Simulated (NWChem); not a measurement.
System: C₄H₄ClF; SMILES C=C/C=C(\F)Cl

All runs: NWChem. Each level has its own optimisation; frequencies are unscaled. Brackets give each atom's bonded neighbours. One conformer.

| level | r C–C [C(CCH)–C(CHH)] (Å) | r C–H [C(CHH)–H(C)] (Å) | r C–C [C(CCH)–C(CCH)] (Å) | r C–C [C(CCH)–C(CClF)] (Å) | highest harmonic frequency (cm⁻¹) | lowest (cm⁻¹) | zero-point energy (kcal/mol) | dipole (D) |
|---|---|---|---|---|---|---|---|---|
| Hartree-Fock/STO-3G | 1.314 | 1.082 | 1.485 | 1.322 | 3815 | 121 | 50.2 | 2.21 |
| Hartree-Fock/3-21G | 1.319 | 1.073 | 1.463 | 1.304 | 3410 | 134 | 46.8 | 2.53 |
| PBE-D3(BJ)/def2-SVP | 1.354 | 1.101 | 1.451 | 1.354 | 3183 | 138 | 41.9 | 0.80 |
